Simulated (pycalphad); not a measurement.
## Phase fractions of Ti-32.42Ta (wt.%)

Source of the numbers: pycalphad with the COST 507 light-alloy database (1999); pressure 1 atm. The data set is of 1999 and partly superseded. Amounts are mole fractions of atoms. Kinetics are ignored, which matters at the lower temperatures.

| T (K) | liquid | bcc | hcp |
|---|---|---|---|
| 2100 | 1.000 | - | - |
| 2000 | - | 1.000 | - |
| 1000 | - | 0.826 | 0.174 |
| 900 | - | 0.225 | 0.775 |
| 800 | - | … | … |
| 700 | - | 0.117 | 0.883 |
| 600 | - | … | … |
| 500 | - | 0.114 | 0.886 |

**Question.** What belongs in the gaps?

**Answer.** 
- 800, bcc: 0.129
- 800, hcp: 0.871
- 600, bcc: 0.115
- 600, hcp: 0.885
